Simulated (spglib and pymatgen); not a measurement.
Input:

```
NdO2
1.0
    3.35535    -2.01641     0.00000
    3.35535     2.01641     0.00000
   -0.89114     0.00000     6.44771
Nd O
2 4
Direct
  0.80151   0.80151   0.76879
  0.19849   0.19849   0.23121
  0.84766   0.84766   0.14167
  0.15234   0.15234   0.85833
  0.57802   0.57802   0.42793
  0.42198   0.42198   0.57207
```

Task: Reduce this cell to its standard setting and name the space group.

Result: Monoclinic, point group 2/m, Pearson symbol mS12; the primitive cell holds 6 atoms. Sites, in one of the equivalent choices of origin:

Space group C2/m (No. 12); a = 6.7107 Å, b = 4.0328 Å, c = 6.5090 Å, α = γ = 90.00°, β = 97.87°

```
atom  site  symmetry       x       y       z
----  ----  --------  ------  ------  ------
Nd      4i         m  0.1985  0.0000  0.2312
O       4i         m  0.3477  0.5000  0.1417
O       4i         m  0.4220  0.0000  0.5721
```

Structure: Materials Project mp-31049, relaxed with DFT. (spglib and pymatgen; tolerance 0.01 Å.)
